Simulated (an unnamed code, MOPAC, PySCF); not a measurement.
Isomers of C2H2Cl2: 1 is Cl/C=C\Cl, 2 is C(=C\Cl)/Cl; one conformer of each (the lowest of an xTB search), B3LYP-D3(BJ)/def2-TZVP minima.
Isomer 1 (charge 0, multiplicity 1, Z-matrix in Å and degrees):
```
C
C 1 1.3247
H 2 1.0801 1 120.58
H 1 1.0801 2 120.58 3 0.00
Cl 1 1.7206 4 114.38 2 180.00
Cl 2 1.7206 3 114.38 1 -180.00
```
Isomer 2 (charge 0, multiplicity 1):
```xyz
6

Cl     2.11496     0.40041    -0.00045
C      0.55797    -0.35460     0.00122
C     -0.55797     0.35460    -0.00124
Cl    -2.11496    -0.40041     0.00051
H      0.58211    -1.43381     0.00442
H     -0.58211     1.43381    -0.00446
```

No zero-point or thermal terms.

Correlated levels freeze the cores. Rows in 6-31G* carry no dispersion term and start afresh at each structure (6-31G* with six Cartesian d functions). The state that PM3 reach isn't checked.

Programs: the unnamed code with Gaussian orbitals; MOPAC for PM3 (differences of heats of formation); PySCF for 6-31G* rows, the dispersion terms.

```json
[
 {"level": "PM3", "electronic energy of isomer 2 less that of isomer 1 (kcal/mol)": "-0.84"},
 {"level": "BLYP-D3(BJ)/def2-TZVPP", "electronic energy of isomer 2 less that of isomer 1 (kcal/mol)": "0.55"},
 {"level": "r2SCAN-D4/def2-TZVPP", "electronic energy of isomer 2 less that of isomer 1 (kcal/mol)": "0.79"},
 {"level": "B3LYP-D4/def2-TZVPP", "electronic energy of isomer 2 less that of isomer 1 (kcal/mol)": "0.63"},
 {"level": "PBE0/def2-TZVPP", "electronic energy of isomer 2 less that of isomer 1 (kcal/mol)": "0.52"},
 {"level": "PBE0-D3(BJ)/def2-TZVPP", "electronic energy of isomer 2 less that of isomer 1 (kcal/mol)": "0.65"},
 {"level": "M06-2X/6-31G*", "electronic energy of isomer 2 less that of isomer 1 (kcal/mol)": "0.61"},
 {"level": "CCSD/cc-pV(D+d)Z", "electronic energy of isomer 2 less that of isomer 1 (kcal/mol)": "?"},
 {"level": "CCSD/cc-pV(T+d)Z", "electronic energy of isomer 2 less that of isomer 1 (kcal/mol)": "?"}
]
```

Q: What belongs in the gaps?

A: 
- CCSD/cc-pV(D+d)Z, electronic energy of isomer 2 less that of isomer 1 (kcal/mol): 0.04
- CCSD/cc-pV(T+d)Z, electronic energy of isomer 2 less that of isomer 1 (kcal/mol): 0.26
